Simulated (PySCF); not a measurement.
C3H9Al, SMILES C[CH](C)[AlH2].

Geometry: ωB97X-D3(BJ)/def2-SVP. The structure was generated by enumeration; whether it is a known compound was not checked.

Two levels are set side by side: TDDFT-PBE/def2-SVPD (PySCF) and TDDFT-CAM-B3LYP/def2-SVPD (PySCF). Vertical, same geometry. The lowest singlet is HOMO→LUMO 100 % with PBE and HOMO→LUMO 98 % with the other functional; states are paired by order. Differences are taken from unrounded values.

| quantity | TDDFT-PBE |
|---|---|
| lowest singlet excitation (eV) | 3.92 |
| lowest triplet excitation (TDA) (eV) | 3.65 |
| first bright state (f over 0.05) (eV) | 6.76 |
| its oscillator strength | 0.18 |

Question: These are the TDDFT-PBE values. What does TDDFT-CAM-B3LYP give? (The exact figures need the calculation; the answer reports its results.)

Answer: 
```tsv
quantity	TDDFT-CAM-B3LYP	TDDFT-PBE minus TDDFT-CAM-B3LYP
lowest singlet excitation (eV)	4.61	-0.69
lowest triplet excitation (TDA) (eV)	4.30	-0.66
first bright state (f over 0.05) (eV)	7.54	-0.78
its oscillator strength	0.12	0.06
```

A lower first singlet is the usual sign of a functional without exact exchange. Differences between two approximate levels are no errors against the true value.

Rough cost on one machine, each run with all the roots and properties that it gave: TDDFT-CAM-B3LYP against TDDFT-PBE about 5 times.
